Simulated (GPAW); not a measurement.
## Convergence study of the plane-wave cutoff for Ta₂N (P3m1, 3 atoms in the cell)

```
CELL_PARAMETERS angstrom
      3.12220     0.00000     0.00000
     -1.56110     2.70390     0.00000
      0.00000     0.00000     4.88445
ATOMIC_POSITIONS crystal
  Ta 0.66667 0.33333 0.75553
  Ta 0.33333 0.66667 0.25471
  N  0.00000 0.00000 0.00000
```

Method: PBE, GPAW PAW datasets PBE (gpaw-data 1.0.1) (plane waves; GPAW).

Base settings: mode = pw; ecut = 950 eV; xc = PBE; kpts = 4 4 3; mesh shift (steps) = 0 0 0; occupations.name = fermi-dirac; occupations.width = 0.1 eV; nbands = -11; convergence.density = 1e-05 e/electron; symmetry.symmorphic = false.

The second cell is the first with its lattice scaled by 0.98.

The mesh stays at the base's, so the ladder's end is converged at best in this setting alone.

Only quantities that move along the ladder and can be compared are tabulated.

The count of work is k-points × plane waves × bands × iterations; it is no time. Core times come from one kind of shared machine, to one figure; runs under 30 s give none.

The starting cell comes from a database of computed structures (which also holds hypothetical and non-ambient phases and stackings), without a prior relaxation at this level. Its lattice was rescaled by up to half a per cent. One atom was moved a little off its site on purpose. Spin polarisation is off; with an odd number of electrons in the cell that forces a metal, and a magnetic state may lie lower. Without a gap this mesh is coarse (it stands for a supercell whose shortest vector is 12 Å).

| ecut | free energy less the last step's (meV/atom) | energy of the compressed cell less the first (meV/atom) | pressure (GPa) | largest difference of a force vector from the last step's (eV/Å) | count of work / last | core time / last (rough) |
|---|---|---|---|---|---|---|
| 330 eV | 1310.32 | 69.32 | -33.07 | 0.087 | 0.057 | – |
| 380 eV | 779.93 | 52.87 | -24.56 | 0.075 | 0.061 | – |
| 430 eV | 452.65 | 39.58 | -17.27 | 0.038 | 0.086 | – |
| 475 eV | 267.57 | 40.87 | -12.16 | 0.017 | 0.10 | – |
| 520 eV | 159.71 | 39.15 | -8.64 | 0.013 | 0.10 | – |
| 570 eV | 85.23 | 40.64 | -5.71 | 0.006 | 0.12 | – |
| 665 eV | 25.19 | 39.46 | -2.81 | 0.001 | 0.15 | – |
| 760 eV | 7.23 | 39.41 | -1.66 | 0.001 | 0.19 | – |
| 855 eV | 2.36 | 39.56 | -1.27 | 0.001 | 0.22 | – |
| 950 eV | 1.21 | 39.52 | -1.17 | 0.000 | 0.23 | 0.4 |
| 1045 eV | 0.86 | 39.54 | -1.14 | 0.001 | 0.30 | – |
| 1140 eV | 0.64 | 39.54 | -1.13 | 0.000 | 0.37 | 0.4 |
| 1280 eV | 0.36 | 39.54 | -1.15 | 0.001 | 0.39 | 0.5 |
| 1425 eV | 0.17 | 39.54 | -1.14 | 0.001 | 0.52 | 0.5 |
| 1660 eV | 0.04 | 39.53 | -1.13 | 0.000 | 0.60 | 0.6 |
| 1900 eV | 0.01 | 39.53 | -1.13 | 0.001 | 0.73 | 0.6 |
| 2280 eV | 0.00 | 39.53 | -1.11 | 0.000 | 1.0 | 1 |

Coarsest ecut that holds the forces within 0.005 eV/Å of the last step, with all finer ones: 665 eV, at 0.15 of the last step's count of work; the step before is off by 0.006 eV/Å.

Coarsest ecut that holds the free energy within 0.5 meV/atom of the last step, with all finer ones: 1280 eV, at 0.39 of the last step's count of work; the step before is off by 0.64 meV/atom.

Coarsest ecut that holds the pressure within 0.2 GPa of the last step, with all finer ones: 855 eV, at 0.22 of the last step's count of work; the step before is off by 0.55 GPa.

The energy difference between the two cells stays within 1 meV/atom of the last step's from 665 eV on, the total only from 1045 eV on: much of the error is common to both cells and cancels.

At the lowest cutoff the pressure lies 32.0 GPa under the last step's, the usual sign of Pulay stress in an incomplete plane-wave basis.
